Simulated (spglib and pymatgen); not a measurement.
Space group Amm2 (No. 38); a = 4.127 Å, b = 4.524 Å, c = 11.395 Å, α = β = γ = 90.00°

```csv
atom,site,symmetry,x,y,z
Pr,2a,mm2,0.0000,0.0000,0.6414
Pr,2b,mm2,0.5000,0.5000,0.8558
Al,2a,mm2,0.0000,0.0000,0.9344
Si,2b,mm2,0.5000,0.5000,0.5684
```

All Pr atoms are moved by 0.15 Å along [010], the rest is kept.

### Question
Give the symmetry of the changed crystal and its independent sites.

### Answer
Monoclinic, point group m (order 2, from 4), Pearson symbol mP4. Sites in one of the equivalent settings:

Space group Pm (No. 6); a = 4.524 Å, b = 4.127 Å, c = 6.130 Å, α = 90.00°, β = 111.65°, γ = 90.00°

| atom | site | symmetry | x | y | z |
|---|---|---|---|---|---|
| Pr | 1a | m | 0.6082 | 0.0000 | 0.2828 |
| Pr | 1b | m | 0.3227 | 0.5000 | 0.7117 |
| Al | 1a | m | 0.9344 | 0.0000 | 0.8687 |
| Si | 1b | m | 0.0684 | 0.5000 | 0.1368 |

Coordinates from mp-1219910 of the Materials Project (computed, not measured). (spglib and pymatgen; tolerance 0.01 Å.)
